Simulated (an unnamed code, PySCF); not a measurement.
AlH2, SMILES [AlH2], multiplicity 2. Atoms are numbered in the order given.

```xyz
3

Al     0.0000     0.0000     0.0963
H      0.0000     1.3709    -0.7257
H      0.0000    -1.3709    -0.7257
```
Charge 0, spin multiplicity 2.

Geometry optimised at ωB97X-D3(BJ)/def2-TZVPD. The multiplicity is an assumed one; other spin states were not compared. The isomer is the one that the SMILES or the coordinates give; other isomers of the formula were not compared.

Two levels are set side by side: PBE-D3(BJ)/def2-TZVPD (unnamed code) and ωB97X-D3(BJ)/def2-TZVPD (PySCF). Each level has its own optimised geometry; the coordinates shown are those of the second. Frequencies come from the Hessian of PySCF at each geometry. Differences are taken from unrounded values.

| quantity | ωB97X-D3(BJ) |
|---|---|
| mean bond length (Å) | 1.598 |
| bond Al1–H2 (Å) | 1.598 |
| bond Al1–H3 (Å) | 1.598 |
| highest harmonic wavenumber (cm⁻¹) | 1885 |
| mean harmonic wavenumber (cm⁻¹) | 1505 |
| zero-point energy (kcal/mol) | 6.46 |

Problem. What does PBE-D3(BJ) give, and how far is it from ωB97X-D3(BJ)? (Estimate from the structure and the level; the computed values follow.)

Solution. 
```
quantity                            PBE-D3(BJ)  PBE-D3(BJ) minus ωB97X-D3(BJ)
----------------------------------  ----------  -----------------------------
mean bond length (Å)                     1.615                          0.017
bond Al1–H2 (Å)                          1.615                          0.017
bond Al1–H3 (Å)                          1.615                          0.017
highest harmonic wavenumber (cm⁻¹)        1803                            -82
mean harmonic wavenumber (cm⁻¹)           1432                            -73
zero-point energy (kcal/mol)              6.14                          -0.31
```

GGA bonds tend to be longer and softer than those of functionals with exact exchange. Differences between two approximate levels are no errors against the true value.
